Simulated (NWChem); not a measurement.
Two isomers of C2H4F2OSi, each optimised at PBE0/def2-SVP with NWChem. Flexible species stand in one conformer each, which need not be the lowest. 

A: F[Si]1(F)COC1
B: O=C[C@H](F)[SiH2]F

Q: Which is lower in energy, by how much, and how do their other properties compare?

A: A is lower by 37.1 kcal/mol in electronic energy; with zero-point energies, B − A = 33.6 kcal/mol.
|  | A | B |
|---|---|---|
| highest occupied level (eV) | -7.76 | -7.72 |
| orbital gap (eV) | 8.90 | 6.56 |
| dipole (D) | 0.32 | 2.53 |
| highest harmonic frequency (cm⁻¹) | 3117 | 3046 |
| zero-point energy (kcal/mol) | 40.8 | 37.2 |
